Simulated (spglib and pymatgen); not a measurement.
The cell below is in an arbitrary setting: basis, origin, orientation and order of atoms are not standard.

```yaml
crystal:
  lattice:
    - [6.79356, 8.90703, 2.83373]
    - [7.32913, -1.86233, -5.21613]
    - [-5.81827, -4.72644, -5.31045]
  atoms:
    - { symbol: Co, position: [0.56142, 0.57342, 0.52156] }
    - { symbol: Co, position: [0.35844, 0.57342, 0.91262] }
    - { symbol: Co, position: [0.06142, 0.87044, 0.31858] }
    - { symbol: Co, position: [0.35844, 0.27640, 0.61560] }
    - { symbol: Co, position: [0.06142, 0.57342, 0.02156] }
    - { symbol: Co, position: [0.56142, 0.87044, 0.81858] }
    - { symbol: Co, position: [0.85844, 0.57342, 0.41262] }
    - { symbol: Co, position: [0.85844, 0.27640, 0.11560] }
    - { symbol: Nb, position: [0.95993, 0.88158, 0.52525] }
    - { symbol: Nb, position: [0.95993, 0.26526, 0.90893] }
    - { symbol: Nb, position: [0.32579, 0.07342, 0.81467] }
    - { symbol: Nb, position: [0.59407, 0.07342, 0.61951] }
    - { symbol: Nb, position: [0.15177, 0.88158, 0.10077] }
    - { symbol: Nb, position: [0.32579, 0.34170, 0.08295] }
    - { symbol: Nb, position: [0.76809, 0.26526, 0.33341] }
    - { symbol: Nb, position: [0.59407, 0.80514, 0.35123] }
    - { symbol: Si, position: [0.75041, 0.49246, 0.50757] }
    - { symbol: Si, position: [0.16945, 0.07342, 0.34565] }
    - { symbol: Si, position: [0.55439, 0.47896, 0.90601] }
    - { symbol: Si, position: [0.75041, 0.07342, 0.08853] }
    - { symbol: Si, position: [0.36547, 0.66788, 0.52817] }
    - { symbol: Si, position: [0.95993, 0.47896, 0.12263] }
    - { symbol: Si, position: [0.70935, 0.07342, 0.46651] }
    - { symbol: Si, position: [0.16945, 0.65438, 0.92661] }
    - { symbol: Si, position: [0.21051, 0.07342, 0.96767] }
    - { symbol: Si, position: [0.45993, 0.77367, 0.91734] }
    - { symbol: Si, position: [0.75968, 0.77367, 0.81659] }
    - { symbol: Si, position: [0.16018, 0.37317, 0.61759] }
    - { symbol: Si, position: [0.95993, 0.66788, 0.31155] }
    - { symbol: Si, position: [0.45993, 0.37317, 0.51684] }
```

What is the symmetry of this crystal? Give space group, standard cell and sites.

Tetragonal, point group 4/mmm, Pearson symbol tI60; the primitive cell holds 30 atoms. Sites, in one of the equivalent choices of origin:

Space group I4/mmm (No. 139); a = b = 12.5101 Å, c = 4.9561 Å, α = β = γ = 90.00°

```tsv
atom	site	symmetry	x	y	z
Nb	8j	m2m.	0.0000	0.1918	0.5000
Nb	8h	m.2m	0.1341	0.1341	0.0000
Co	16k	..2	0.1485	0.3515	0.2500
Si	8h	m.2m	0.2905	0.2905	0.0000
Si	8j	m2m.	0.0945	0.5000	0.0000
Si	4e	4mm	0.0000	0.0000	0.2494
Si	8i	m2m.	0.0000	0.2997	0.0000
```

The structure is the DFT-relaxed one (GGA, GGA+U or r2SCAN) of Materials Project entry mp-984586. (spglib and pymatgen; tolerance 0.01 Å.)
